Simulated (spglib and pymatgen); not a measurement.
Space group R-3, hexagonal axes (No. 148); a = b = 6.659 Å, c = 19.104 Å, α = β = 90.00°, γ = 120.00°

```json
[
 {"atom": "Tb", "site": "6c", "symmetry": "3.", "x": "0.0000", "y": "0.0000", "z": "0.1665"},
 {"atom": "Cu", "site": "18f", "symmetry": "1", "x": "0.3339", "y": "0.0076", "z": "0.2899"},
 {"atom": "S", "site": "18f", "symmetry": "1", "x": "0.0012", "y": "0.3355", "z": "0.0821"}
]
```

Q: List the strongest reflections for Cu Kα radiation (λ = 1.54184 Å).

A: Simulated powder pattern, Cu Kα, λ = 1.54184 Å (kinematic, ideal powder, no thermal factors, no anomalous dispersion; the 30 strongest lines at most, above 1 %, up to 2θ = 90°):

```
2θ (°)  d (Å)  I/Imax (%)                       hkl
------  -----  ----------  ------------------------
16.05   5.521          28                (1 0 -1 1)
17.97   4.937          20                (0 1 -1 2)
24.20   3.678         8.7                (1 0 -1 4)
28.01   3.185         6.3                (0 1 -1 5)
30.29   2.951         100    (2 -1 -1 3)+(1 1 -2 3)
31.38   2.851         4.3                (0 2 -2 1)
32.43   2.760         4.8                (2 0 -2 2)
36.40   2.468         4.6                (0 2 -2 4)
36.42   2.467         3.9                (1 0 -1 7)
39.14   2.302         3.3                (2 0 -2 5)
39.15   2.301          70    (1 1 -2 6)+(2 -1 -1 6)
40.90   2.206         2.8                (0 1 -1 8)
41.71   2.166         4.7    (3 -1 -2 1)+(2 1 -3 1)
42.54   2.125         4.7    (3 -2 -1 2)+(1 2 -3 2)
42.59   2.123          13                    (0009)
45.76   1.983         4.0    (3 -1 -2 4)+(2 1 -3 4)
47.29   1.922          55                (3 0 -3 0)
48.06   1.893         3.3    (1 2 -3 5)+(3 -2 -1 5)
51.03   1.790          18    (2 -1 -1 9)+(1 1 -2 9)
53.83   1.703         2.3    (2 1 -3 7)+(3 -1 -2 7)
57.20   1.611          16    (2 2 -4 3)+(4 -2 -2 3)
63.01   1.475          17   (4 -2 -2 6)+(4 -1 -3 5)
64.93   1.436         9.2  (2 -1 -1 12)+(1 1 -2 12)
65.51   1.425          20     (0 3 -3 9)+(3 0 -3 9)
72.10   1.310         6.0    (2 2 -4 9)+(4 -2 -2 9)
77.29   1.235          13   (5 -4 -1 3)+(5 -1 -4 3)
80.79   1.190         6.3  (1 1 -2 15)+(2 -1 -1 15)
82.41   1.170          15     (1 4 -5 6)+(4 1 -5 6)
84.14   1.151         4.3  (2 2 -4 12)+(4 -2 -2 12)
88.00   1.110         8.7                (3 3 -6 0)
```

Coordinates from mp-1217848 of the Materials Project (computed, not measured). Worked out with spglib and pymatgen to 0.01 Å.
